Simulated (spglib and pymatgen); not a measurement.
Total pair distribution g(r) of the ideal crystal, all pairs weighted alike, broadened by a Gaussian of σ = 0.08 Å:

```
r (Å) | g(r)
      1.9 |  0.00
      2.0 |  0.01
      2.1 | ### 0.38
      2.2 | ##################### 2.67
      2.3 | ############################## 3.89
      2.4 | ######### 1.20
      2.5 | # 0.08
      2.6 |  0.00
      2.7 |  0.00
      2.8 |  0.00
      2.9 |  0.03
      3.0 | ## 0.27
      3.1 | #### 0.56
      3.2 | ### 0.34
      3.3 | #### 0.50
      3.4 | ######### 1.10
      3.5 | ################## 2.38
      3.6 | ######################### 3.25
      3.7 | ####################### 2.96
      3.8 | ################### 2.49
      3.9 | ################# 2.25
      4.0 | ################ 2.02
      4.1 | ##### 0.64
      4.2 |  0.06
      4.3 | # 0.15
      4.4 | #### 0.51
      4.5 | ### 0.36
      4.6 | # 0.12
      4.7 | ### 0.39
      4.8 | ##### 0.65
      4.9 | ######## 1.06
      5.0 | ###### 0.81
      5.1 | # 0.19
      5.2 | ## 0.31
      5.3 | ###### 0.74
      5.4 | ########### 1.39
      5.5 | ######## 1.09
      5.6 | ####### 0.96
      5.7 | ############ 1.56
      5.8 | ############ 1.60
      5.9 | ########### 1.49
      6.0 | ########## 1.29
```

Question: To which candidate does the pair distribution belong?
A. Cs(PIr)2, I4/mmm (No. 139), a = b = 3.9510 Å, c = 14.4769 Å, α = β = γ = 90.00°
B. Si3NiP4, I-42m (No. 121), a = b = 5.1684 Å, c = 10.3477 Å, α = β = γ = 90.00°
C. Cs2SiP2, Ibam (No. 72), a = 7.5370 Å, b = 14.3213 Å, c = 6.1989 Å, α = β = γ = 90.00°
D. Cs(FeP)2, I4/mmm (No. 139), a = b = 3.7826 Å, c = 14.2549 Å, α = β = γ = 90.00°

Answer: C, Cs2SiP2, Ibam (No. 72), a = 7.5370 Å, b = 14.3213 Å, c = 6.1989 Å, α = β = γ = 90.00°

Other candidates: Si3NiP4, DFT-relaxed, Materials Project mp-8311; Cs(PIr)2, DFT-relaxed, Materials Project mp-1207365; Cs(FeP)2, DFT-relaxed, Materials Project mp-1207125.

Coordinates from mp-8932 of the Materials Project (computed, not measured). Analysis: spglib and pymatgen, 0.01 Å.
